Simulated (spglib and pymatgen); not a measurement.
Space group P2/c (No. 13); a = 3.892 Å, b = 3.789 Å, c = 3.117 Å, α = 90.00°, β = 108.65°, γ = 90.00°

```tsv
atom	site	symmetry	x	y	z
O	4g	1	0.3330	0.3059	0.1813
```

Q: Decompose the zone-centre vibrations into irreducible representations and say which are IR or Raman active.

A: Point group 2/m, 4 atoms in the primitive cell, 12 modes. Γ = 3Ag + 3Bg + 3Au + 3Bu. Acoustic: Au + 2Bu. IR active: 2Au + Bu. Raman active: 3Ag + 3Bg. Silent: none. (Labels as in phonopy's character tables, standard setting.)

Coordinates from mp-1180036 of the Materials Project (computed, not measured). By spglib and pymatgen, symprec 0.01 Å.
